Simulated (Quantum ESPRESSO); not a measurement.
# Se in BaTe: quadrupolar couplings

Host, cell and atoms relaxed with PBE and no dispersion term (field gradients by the PAW reconstruction of the field gradient on a scalar-relativistic PBE ground state (a modified build of Quantum ESPRESSO, JTH datasets), 20 Ha, k-mesh 3×3×3 through Γ):

```csv
site,site symmetry,Vzz (a.u.),η_Q,∣C_Q∣ (MHz)
"Ba (atoms 1, 3, 5, 7)",m-3m,0,–,0 (¹³⁷Ba)
"Te (atoms 2, 4, 6, 8)",m-3m,0,–,–
```

Its cell: a = b = c = 7.088 Å, α = β = γ = 90.00°.

Changed cell (atom 2 is the new one; 20 Ha, k-mesh 3×3×3 through Γ):

```xyz
8
Lattice="6.9922 0.0000 0.0000 0.0000 6.9922 0.0000 0.0000 0.0000 6.9922" Properties=species:S:1:pos:R:3 pbc="T T T"
Ba     0.0000     0.0000     0.0000
Se     3.4961     0.0000     0.0000
Ba     0.0000     3.4961     3.4961
Te     3.4961     3.4961     3.4961
Ba     3.4961     0.0000     3.4961
Te     0.0000     0.0000     3.4961
Ba     3.4961     3.4961     0.0000
Te     0.0000     3.4961     0.0000
```
The cell was made here from a computed Materials Project entry: one of 4 Te replaced by Se, cell and atoms relaxed (PBE without dispersion, pw.x of Quantum ESPRESSO, symmetry kept). The parent is BaTe in Fm-3m; whether this form has been observed was not checked. The swapped cell is a model, not a known phase. Stability against distortions was not tested.

Quadrupole moments taken as inputs (sizes, barn, from the tables of PySCF and pymatgen): ¹³⁷Ba 0.245.

Principal values are ordered |Vxx| ≤ |Vyy| ≤ |Vzz|, η = (Vxx − Vyy)/Vzz, and C_Q = eQVzz/h is given by its size. Cores are frozen. Ba, Te had no test against all-electron runs. Spin–orbit coupling is left out, a limit on Ba, Te.

**Question.** What do the sites of the changed cell show?

**Answer.** 
| site | distance to atom 2 (Å) | Vzz (a.u.) | η_Q | ∣C_Q∣ (MHz) |
|---|---|---|---|---|
| Ba1 (atoms 1, 5, 7) | 3.50 | 0.186 | 0.00 | 10.7 |
| Se (atom 2) | – | 0 | – | – |
| Ba2 (atom 3) | 6.06 | 0 | – | 0 |
| Te (atoms 4, 6, 8) | 4.94 | 0.025 | 0.00 | – |
The swap repeats in every cell, so this is an ordered compound and not a dilute impurity.
